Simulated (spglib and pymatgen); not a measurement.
```yaml
crystal:
  lattice:
    - [6.07946, 0.00000, 0.00000]
    - [-3.03973, 5.26497, 0.00000]
    - [0.00000, 0.00000, 11.38086]
  atoms:
    - { symbol: Er, position: [0.33333, 0.66667, 0.72863] }
    - { symbol: Er, position: [0.66667, 0.33333, 0.22863] }
    - { symbol: Er, position: [0.66667, 0.33333, 0.72863] }
    - { symbol: Er, position: [0.33333, 0.66667, 0.22863] }
    - { symbol: Er, position: [0.00000, 0.00000, 0.27352] }
    - { symbol: Er, position: [0.00000, 0.00000, 0.77352] }
    - { symbol: Mn, position: [0.00000, 0.33348, 0.99786] }
    - { symbol: Mn, position: [0.66652, 0.00000, 0.49786] }
    - { symbol: Mn, position: [0.66652, 0.66652, 0.99786] }
    - { symbol: Mn, position: [0.00000, 0.66652, 0.49786] }
    - { symbol: Mn, position: [0.33348, 0.00000, 0.99786] }
    - { symbol: Mn, position: [0.33348, 0.33348, 0.49786] }
    - { symbol: O, position: [0.33333, 0.66667, 0.51789] }
    - { symbol: O, position: [0.66667, 0.33333, 0.01789] }
    - { symbol: O, position: [0.66667, 0.33333, 0.51789] }
    - { symbol: O, position: [0.33333, 0.66667, 0.01789] }
    - { symbol: O, position: [0.00000, 0.00000, 0.47386] }
    - { symbol: O, position: [0.00000, 0.00000, 0.97386] }
    - { symbol: O, position: [0.00000, 0.63961, 0.33385] }
    - { symbol: O, position: [0.36039, 0.00000, 0.83385] }
    - { symbol: O, position: [0.36039, 0.36039, 0.33385] }
    - { symbol: O, position: [0.00000, 0.36039, 0.83385] }
    - { symbol: O, position: [0.63961, 0.00000, 0.33385] }
    - { symbol: O, position: [0.63961, 0.63961, 0.83385] }
    - { symbol: O, position: [0.00000, 0.69420, 0.66215] }
    - { symbol: O, position: [0.30580, 0.00000, 0.16215] }
    - { symbol: O, position: [0.30580, 0.30580, 0.66215] }
    - { symbol: O, position: [0.00000, 0.30580, 0.16215] }
    - { symbol: O, position: [0.69420, 0.00000, 0.66215] }
    - { symbol: O, position: [0.69420, 0.69420, 0.16215] }
```

Task: Give it as an XYZ file.

Result: 
```xyz
30
Lattice="6.0795 0.0000 0.0000 -3.0397 5.2650 0.0000 0.0000 0.0000 11.3809" Properties=species:S:1:pos:R:3 pbc="T T T"
Er     0.0000     3.5100     8.2924
Er     3.0397     1.7550     2.6020
Er     3.0397     1.7550     8.2924
Er     0.0000     3.5100     2.6020
Er     0.0000     0.0000     3.1129
Er     0.0000     0.0000     8.8033
Mn    -1.0137     1.7558    11.3565
Mn     4.0521     0.0000     5.6661
Mn     2.0260     3.5092    11.3565
Mn    -2.0260     3.5092     5.6661
Mn     2.0274     0.0000    11.3565
Mn     1.0137     1.7558     5.6661
O      0.0000     3.5100     5.8940
O      3.0397     1.7550     0.2036
O      3.0397     1.7550     5.8940
O      0.0000     3.5100     0.2036
O      0.0000     0.0000     5.3929
O      0.0000     0.0000    11.0834
O     -1.9442     3.3675     3.7995
O      2.1910     0.0000     9.4899
O      1.0955     1.8974     3.7995
O     -1.0955     1.8974     9.4899
O      3.8885     0.0000     3.7995
O      1.9442     3.3675     9.4899
O     -2.1102     3.6549     7.5358
O      1.8591     0.0000     1.8454
O      0.9296     1.6100     7.5358
O     -0.9296     1.6100     1.8454
O      4.2204     0.0000     7.5358
O      2.1102     3.6549     1.8454
```

Coordinates from mp-19217 of the Materials Project (computed, not measured). Analysis: spglib and pymatgen, 0.01 Å.
